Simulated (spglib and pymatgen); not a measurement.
Given:

```yaml
crystal:
  lattice:
    - [7.48863, 0.00000, 0.00000]
    - [-3.74432, 6.48534, 0.00000]
    - [0.00000, 0.00000, 18.22054]
  atoms:
    - { symbol: Rb, position: [0.66667, 0.33333, 0.06443] }
    - { symbol: Rb, position: [0.33333, 0.66667, 0.93557] }
    - { symbol: Rb, position: [0.33333, 0.66667, 0.56443] }
    - { symbol: Rb, position: [0.66667, 0.33333, 0.43557] }
    - { symbol: Rb, position: [0.00000, 0.00000, 0.75000] }
    - { symbol: Rb, position: [0.00000, 0.00000, 0.25000] }
    - { symbol: Os, position: [0.33333, 0.66667, 0.32400] }
    - { symbol: Os, position: [0.66667, 0.33333, 0.67600] }
    - { symbol: Os, position: [0.66667, 0.33333, 0.82400] }
    - { symbol: Os, position: [0.33333, 0.66667, 0.17600] }
    - { symbol: Br, position: [0.99882, 0.49941, 0.75000] }
    - { symbol: Br, position: [0.00118, 0.50059, 0.25000] }
    - { symbol: Br, position: [0.49941, 0.99882, 0.25000] }
    - { symbol: Br, position: [0.50059, 0.00118, 0.75000] }
    - { symbol: Br, position: [0.50059, 0.49941, 0.75000] }
    - { symbol: Br, position: [0.49941, 0.50059, 0.25000] }
    - { symbol: Br, position: [0.17606, 0.35213, 0.40447] }
    - { symbol: Br, position: [0.82394, 0.64787, 0.59553] }
    - { symbol: Br, position: [0.82394, 0.17606, 0.90447] }
    - { symbol: Br, position: [0.17606, 0.82394, 0.09553] }
    - { symbol: Br, position: [0.64787, 0.82394, 0.40447] }
    - { symbol: Br, position: [0.35213, 0.17606, 0.59553] }
    - { symbol: Br, position: [0.82394, 0.64787, 0.90447] }
    - { symbol: Br, position: [0.17606, 0.35213, 0.09553] }
    - { symbol: Br, position: [0.17606, 0.82394, 0.40447] }
    - { symbol: Br, position: [0.82394, 0.17606, 0.59553] }
    - { symbol: Br, position: [0.35213, 0.17606, 0.90447] }
    - { symbol: Br, position: [0.64787, 0.82394, 0.09553] }
```

### Question
Find the space group, the conventional cell and the occupied Wyckoff positions.

### Answer
Hexagonal, point group 6/mmm, Pearson symbol hP28; the primitive cell holds 28 atoms. Sites, in one of the equivalent choices of origin:

Space group P6₃/mmc (No. 194); a = b = 7.489 Å, c = 18.221 Å, α = β = 90.00°, γ = 120.00°

| atom | site | symmetry | x | y | z |
|---|---|---|---|---|---|
| Rb | 4f | 3m. | 0.6667 | 0.3333 | 0.0644 |
| Rb | 2b | -6m2 | 0.0000 | 0.0000 | 0.2500 |
| Os | 4f | 3m. | 0.3333 | 0.6667 | 0.1760 |
| Br | 6h | mm2 | 0.0012 | 0.5006 | 0.2500 |
| Br | 12k | .m. | 0.1761 | 0.3521 | 0.0955 |

Structure: Materials Project mp-30167, relaxed with DFT. (spglib and pymatgen; tolerance 0.01 Å.)
